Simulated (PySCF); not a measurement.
Gas-phase reaction: CS₂ + 3 CH₃C(CH₃)₂CH₃ → 2 (CH₃)₂S + 3 C₄H₈ (isobutene)

Energies from PySCF (xtb for GFN2), thermal terms from the rigid-rotor harmonic-oscillator model, ideal gas at 1 bar. † marks an energy on the PBE0/def2-TZVP geometry and frequencies; other levels use their own. CCSD(T) freezes the core. All species are closed-shell singlets. CCSD(T) isn't extrapolated to the basis-set limit. The harmonic model lacks anharmonicity and excited electronic states, which grow with temperature; levels with a mode under 35 cm⁻¹ are left out. Internal rotation in CH₃C(CH₃)₂CH₃, (CH₃)₂S, C₄H₈ (isobutene) is treated as a harmonic vibration of one conformer, which makes the entropy rough. Warning, large T1 diagnostic: CS₂ (CCSD(T)/def2-SVP†).

ΔH° and ΔS° at 298 K: BLYP/def2-TZVP† 189 kJ, 282 J/K; CCSD(T)/def2-SVP† 334 kJ, 282 J/K; GFN2-xTB 321 kJ, 293 J/K.

Task: With the heat capacities included, give log10 K (1 bar) at 500, 1000, 1200, 1600, 1800 K from BLYP/def2-TZVP†, CCSD(T)/def2-SVP†, GFN2-xTB.

Result: 
```json
[
 {"T (K)": "500", "BLYP/def2-TZVP†": "-5.0", "CCSD(T)/def2-SVP†": "-20.2", "GFN2-xTB": "-18.2"},
 {"T (K)": "1000", "BLYP/def2-TZVP†": "4.8", "CCSD(T)/def2-SVP†": "-2.8", "GFN2-xTB": "-1.4"},
 {"T (K)": "1200", "BLYP/def2-TZVP†": "6.4", "CCSD(T)/def2-SVP†": "0.0", "GFN2-xTB": "1.4"},
 {"T (K)": "1600", "BLYP/def2-TZVP†": "8.3", "CCSD(T)/def2-SVP†": "3.5", "GFN2-xTB": "4.8"},
 {"T (K)": "1800", "BLYP/def2-TZVP†": "8.9", "CCSD(T)/def2-SVP†": "4.7", "GFN2-xTB": "5.9"}
]
```
